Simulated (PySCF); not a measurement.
Computed with PySCF 2.14.0 with PBE-D3(BJ)/def2-TZVPD // CAM-B3LYP-D3(BJ)/def2-TZVPD. Isolated molecules, 0 K electronic values unless said otherwise. One relaxed conformer stands for a flexible species; it need not be the lowest. 

Reference species (SMILES): `CC(C)[SiH2][O-]` (C–C–Si–O torsion 62°) (charge -1, multiplicity 1).

HOMO: -0.10 eV

Changed species: `[O-][SiH2][SiH3]` (X = silyl, proton removed; the reference has X = isopropyl, proton removed).

Task: Predict the effect on the HOMO.

Result: the HOMO falls by 0.29 eV, to -0.39 eV.
